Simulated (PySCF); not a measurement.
disilene (H4Si2), SMILES [SiH2]=[SiH2].

Geometry: B3LYP-D3(BJ)/def2-TZVP.

The numbers are results of ωB97X/def2-TZVPD in PySCF, not measurements.

Symmetry labels are those of the subgroup C2h that the program uses (full group C2h).

Computed valence orbital energies around the gap with their symmetry:
```
orbital  symmetry  energy (eV)
-------  --------  -----------
HOMO−7         Ag      -101.68
HOMO−6         Bu      -101.65
HOMO−5         Ag       -18.79
HOMO−4         Bu       -16.44
HOMO−3         Au       -13.10
HOMO−2         Bg       -12.34
HOMO−1         Ag       -11.54
HOMO           Bu        -8.09
LUMO           Ag        -0.31
LUMO+1         Bu         1.84
LUMO+2         Ag         1.92
LUMO+3         Au         1.97
```
